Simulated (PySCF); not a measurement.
Gas-phase reaction: 4 GaNH₂ + 4 C₃H₈ → 4 Ga(CH₃)₂NH₂ + C₄H₈ (isobutene)

Method: PySCF energies plus ideal-gas RRHO corrections (1 bar). † marks an energy on the PBE0/def2-TZVP geometry and frequencies. MP2 freezes the core. All species are closed-shell singlets. B3LYP is the form with VWN-RPA correlation. Ga: all electrons, no relativistic terms. Methyl groups turn as free rotors in Ga(CH₃)₂NH₂. GaNH₂, Ga(CH₃)₂NH₂: computed as isolated molecules; such fragments, hydroxides, amides, oligomers or adducts are transient or little studied in the gas. MP2 isn't extrapolated to the basis-set limit; its ΔH°(298 K) is -218.3 kJ in def2-SVP and -306.9 kJ in def2-TZVPP. The harmonic model lacks anharmonicity and excited electronic states, which grow with temperature; levels with a mode under 35 cm⁻¹ are left out. Internal rotation in C₃H₈, C₄H₈ (isobutene) is treated as a harmonic vibration of one conformer, which makes the entropy rough.

| level | ΔE electronic, kJ | ΔH°(298 K), kJ | ΔS°(298 K), J/K | ΔG°(1400 K), kJ |
|---|---|---|---|---|
| B3LYP/def2-TZVP† | -66 | -98 | -366 | 359 |
| HF/def2-TZVP† | -66 | -98 | -366 | 359 |
| MP2/def2-SVP† | -186 | -218 | -366 | 239 |
| PBE/def2-TZVP† | -122 | -154 | -366 | 303 |
| PBE0/def2-SVP† | -131 | -163 | -366 | 294 |
| ωB97M-V/def2-TZVP† | -150 | -182 | -366 | 275 |
ΔH° is lowest at MP2/def2-SVP† and highest at B3LYP/def2-TZVP†. No reference value is set beside these.
